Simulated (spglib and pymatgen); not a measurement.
Ba$_{3}$In$_{2}$Cl$_{2}$O$_{5}$: tetragonal, a = 4.3012 Å, b = 4.3012 Å, c = 25.5040 Å, α = 90.00°, β = 90.00°, γ = 90.00°.

Task: Give the spacings of the planes (312) and (-1 0 3) and the angle between them.

Result: d(312) = 1.352 Å, d(-1 0 3) = 3.838 Å, angle between normals 142.5°; both lie in the zone [3 -11 1].

Task: Give the spacings of the planes (-1 0 2) and (-2 3 2) and the angle between them.

Result: d(-1 0 2) = 4.076 Å, d(-2 3 2) = 1.188 Å, angle between normals 56.4°; both lie in the zone [-6 -2 -3].

Task: Give the spacings of the planes (-1 -1 2) and (211) and the angle between them.

Result: d(-1 -1 2) = 2.958 Å, d(211) = 1.918 Å, angle between normals 154.5°; both lie in the zone [-3 5 1].

Coordinates from mp-559933 of the Materials Project (computed, not measured). By spglib and pymatgen, symprec 0.01 Å.
